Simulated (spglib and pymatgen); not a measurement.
Li₂HClO: orthorhombic, a = 9.5308 Å, b = 5.5578 Å, c = 5.8440 Å, α = 90.00°, β = 90.00°, γ = 90.00°.

Task: Give the spacings of the planes (313) and (-2 -1 3) and the angle between them.

Result: d(313) = 1.591 Å, d(-2 -1 3) = 1.715 Å, angle between normals 63.2°; both lie in the zone [6 -15 -1].

Task: Compute d for (1 1 -2) and (-2 2 3) and their interplanar angle.

Result: d(1 1 -2) = 2.496 Å, d(-2 2 3) = 1.513 Å, angle between normals 120.1°; both lie in the zone [714].

Task: Compute d for (1 -1 3) and (-1 3 -2) and their interplanar angle.

Result: d(1 -1 3) = 1.805 Å, d(-1 3 -2) = 1.544 Å, angle between normals 142.3°; both lie in the zone [-7 -1 2].

Structure: Materials Project mp-1120754, relaxed with DFT. (spglib and pymatgen; tolerance 0.01 Å.)
